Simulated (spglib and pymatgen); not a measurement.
# NdAlH6 in R-3m

Space group R-3m, hexagonal axes (No. 166); a = b = 6.4192 Å, c = 6.1816 Å, α = β = 90.00°, γ = 120.00°

| atom | site | symmetry | x | y | z |
|---|---|---|---|---|---|
| Nd | 3b | -3m | 0.0000 | 0.0000 | 0.5000 |
| Al | 3a | -3m | 0.0000 | 0.0000 | 0.0000 |
| H | 18h | .m | 0.1190 | 0.2379 | 0.1766 |

All Al atoms are moved by 0.15 Å along [100], the rest is kept.

Q: Give the symmetry of the changed crystal and its independent sites.

A: Monoclinic, point group 2 (order 2, from 12), Pearson symbol mS16. (No energy is implied.) Sites in one of the equivalent settings:

Space group C2 (No. 5); a = 5.5425 Å, b = 6.4192 Å, c = 4.2404 Å, α = 90.00°, β = 102.89°, γ = 90.00°

```json
[
 {"atom": "Nd", "site": "2b", "symmetry": "2", "x": "0.0000", "y": "0.5000", "z": "0.5000"},
 {"atom": "Al", "site": "2a", "symmetry": "2", "x": "0.0000", "y": "0.9766", "z": "0.0000"},
 {"atom": "H", "site": "4c", "symmetry": "1", "x": "0.1171", "y": "0.1784", "z": "0.2955"},
 {"atom": "H", "site": "4c", "symmetry": "1", "x": "0.1171", "y": "0.8216", "z": "0.2955"},
 {"atom": "H", "site": "4c", "symmetry": "1", "x": "0.2045", "y": "0.5000", "z": "0.0613"}
]
```

Structure: Materials Project mp-1078999, relaxed with DFT. Worked out with spglib and pymatgen to 0.01 Å.
